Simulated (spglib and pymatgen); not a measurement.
**HfCuSiAs in P4/nmm**

Space group P4/nmm, origin choice 1 (No. 129); a = b = 3.6546 Å, c = 9.5715 Å, α = β = γ = 90.00°

```csv
atom,site,symmetry,x,y,z
Hf,2c,4mm,0.5000,0.0000,0.2200
Si,2a,-4m2,0.0000,0.0000,0.0000
Cu,2b,-4m2,0.5000,0.5000,0.5000
As,2c,4mm,0.0000,0.5000,0.3185
```

**Question.** Generate every atomic position in the conventional cell.

**Answer.** 8 atoms, in fractional coordinates:

| atom | x | y | z |
|---|---|---|---|
| Hf | 0.0000 | 0.5000 | 0.7800 |
| Hf | 0.5000 | 0.0000 | 0.2200 |
| Si | 0.0000 | 0.0000 | 0.0000 |
| Si | 0.5000 | 0.5000 | 0.0000 |
| Cu | 0.0000 | 0.0000 | 0.5000 |
| Cu | 0.5000 | 0.5000 | 0.5000 |
| As | 0.0000 | 0.5000 | 0.3185 |
| As | 0.5000 | 0.0000 | 0.6815 |

Structure: Materials Project mp-1079332, relaxed with DFT. By spglib and pymatgen, symprec 0.01 Å.
